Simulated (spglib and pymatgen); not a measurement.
**K$_{6}$InTe$_{4}$Cl: a form to analyse**

```yaml
crystal:
  lattice:
    - [11.49038, 0.00000, 0.00000]
    - [-5.74519, 9.95096, 0.00000]
    - [0.00000, 0.00000, 8.14190]
  atoms:
    - { symbol: K, position: [0.87564, 0.75129, 0.01807] }
    - { symbol: K, position: [0.12436, 0.87564, 0.51807] }
    - { symbol: K, position: [0.24871, 0.12436, 0.01807] }
    - { symbol: K, position: [0.12436, 0.24871, 0.51807] }
    - { symbol: K, position: [0.87564, 0.12436, 0.01807] }
    - { symbol: K, position: [0.75129, 0.87564, 0.51807] }
    - { symbol: K, position: [0.47888, 0.52112, 0.81908] }
    - { symbol: K, position: [0.95776, 0.47888, 0.31908] }
    - { symbol: K, position: [0.47888, 0.95776, 0.81908] }
    - { symbol: K, position: [0.52112, 0.47888, 0.31908] }
    - { symbol: K, position: [0.04224, 0.52112, 0.81908] }
    - { symbol: K, position: [0.52112, 0.04224, 0.31908] }
    - { symbol: In, position: [0.33333, 0.66667, 0.20532] }
    - { symbol: In, position: [0.66667, 0.33333, 0.70532] }
    - { symbol: Te, position: [0.19854, 0.80146, 0.09793] }
    - { symbol: Te, position: [0.39708, 0.19854, 0.59793] }
    - { symbol: Te, position: [0.19854, 0.39708, 0.09793] }
    - { symbol: Te, position: [0.80146, 0.19854, 0.59793] }
    - { symbol: Te, position: [0.60292, 0.80146, 0.09793] }
    - { symbol: Te, position: [0.80146, 0.60292, 0.59793] }
    - { symbol: Te, position: [0.33333, 0.66667, 0.55323] }
    - { symbol: Te, position: [0.66667, 0.33333, 0.05323] }
    - { symbol: Cl, position: [0.00000, 0.00000, 0.77682] }
    - { symbol: Cl, position: [0.00000, 0.00000, 0.27682] }
```

Compute the reciprocal basis b1, b2, b3 (a_i·b_j = 2π δ_ij).

rows in 1/Å:
```
0.5468  0.3157  0.0000
0.0000  0.6314  0.0000
0.0000  0.0000  0.7717
```

Zone volume 0.2664 Å⁻³.

Reduce the Γ-centred 4×4×4 Monkhorst–Pack mesh by symmetry and time reversal: how many points are left?

12 of 64.

Which high-symmetry points and path would a band plot use?

This is not unique; one that fits is the path of Hinuma et al. (seekpath, lattice type hP2): Γ–M, M–K, K–Γ, Γ–A, A–L, L–H, H–A, L–M, H–K.

| point | k1 | k2 | k3 |
|---|---|---|---|
| Γ | 0.0000 | 0.0000 | 0.0000 |
| M | 0.5000 | 0.0000 | 0.0000 |
| K | 0.3333 | 0.3333 | 0.0000 |
| A | 0.0000 | 0.0000 | 0.5000 |
| L | 0.5000 | 0.0000 | 0.5000 |
| H | 0.3333 | 0.3333 | 0.5000 |

Coordinates from mp-568916 of the Materials Project (computed, not measured). Worked out with spglib and pymatgen to 0.01 Å.
